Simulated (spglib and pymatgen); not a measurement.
## GaAgTeSe in I2₁2₁2₁

Space group I2₁2₁2₁ (No. 24); a = 6.204 Å, b = 6.293 Å, c = 11.731 Å, α = β = γ = 90.00°

```
atom  site  symmetry       x       y       z
----  ----  --------  ------  ------  ------
Ga      4c       ..2  0.0000  0.2500  0.1158
Ag      4c       ..2  0.0000  0.2500  0.6203
Te      4a       2..  0.2320  0.5000  0.2500
Se      4b       .2.  0.2500  0.0306  0.0000
```

Problem. What layers does a cut along (010) meet, and what is the surface unit cell?

Solution. Surface mesh 6.204 Å × 11.731 Å, angle 90.0°, area 72.77 Å². The stacking repeats (up to a lateral shift) every 3.146 Å. Layers (atoms within 0.1 Å grouped), per mesh:

```csv
layer,height (Å),atoms,gap to next (Å)
1,0.00,Ag2 Ga2,1.38
2,1.38,Se,0.19
3,1.57,Te2,0.19
4,1.77,Se,1.38
```

Structure: Materials Project mp-1224853, relaxed with DFT. Analysis: spglib and pymatgen, 0.01 Å.
